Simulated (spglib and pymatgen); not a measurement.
A powder of Ba₃TmIrRuO₉ is hexagonal.

Simulated powder pattern, Fe Kα, λ = 1.93735 Å (kinematic, ideal powder, no thermal factors, no anomalous dispersion; the 18 strongest lines at most, above 1 %, up to 2θ = 90°):

```json
[
 {"2θ (°)": "23.08", "I/Imax (%)": "15"},
 {"2θ (°)": "26.67", "I/Imax (%)": "5.5"},
 {"2θ (°)": "31.83", "I/Imax (%)": "18"},
 {"2θ (°)": "37.99", "I/Imax (%)": "65"},
 {"2θ (°)": "38.16", "I/Imax (%)": "100"},
 {"2θ (°)": "44.85", "I/Imax (%)": "14"},
 {"2θ (°)": "50.51", "I/Imax (%)": "13"},
 {"2θ (°)": "54.94", "I/Imax (%)": "34"},
 {"2θ (°)": "60.13", "I/Imax (%)": "12"},
 {"2θ (°)": "60.31", "I/Imax (%)": "8.2"},
 {"2θ (°)": "68.52", "I/Imax (%)": "6.7"},
 {"2θ (°)": "68.86", "I/Imax (%)": "24"},
 {"2θ (°)": "68.97", "I/Imax (%)": "19"},
 {"2θ (°)": "73.49", "I/Imax (%)": "9.2"},
 {"2θ (°)": "73.65", "I/Imax (%)": "7.6"},
 {"2θ (°)": "81.24", "I/Imax (%)": "6.3"},
 {"2θ (°)": "81.66", "I/Imax (%)": "18"},
 {"2θ (°)": "85.96", "I/Imax (%)": "10"}
]
```

**Question.** Index the lines and give the lattice centring and cell parameters.

**Answer.** Centring P, a = b = 5.926 Å, c = 14.610 Å, α = β = 90.00°, γ = 120.00°. Lines: 23.08° (1 0 -1 1), 26.67° (1 0 -1 2), 31.83° (1 0 -1 3), 37.99° (1 0 -1 4), 38.16° (1 1 -2 0), 44.85° (1 0 -1 5), 50.51° (2 0 -2 3), 54.94° (2 0 -2 4), 60.13° (1 0 -1 7), 60.31° (2 0 -2 5), 68.52° (1 0 -1 8), 68.86° (2 1 -3 4), 68.97° (3 0 -3 0), 73.49° (2 0 -2 7), 73.65° (2 1 -3 5), 81.24° (2 0 -2 8), 81.66° (2 2 -4 0), 85.96° (2 1 -3 7). The structure behind the pattern has space group P6₃mc (No. 186); the lines alone need not fix it.

Coordinates from mp-1227963 of the Materials Project (computed, not measured). Analysis: spglib and pymatgen, 0.01 Å.
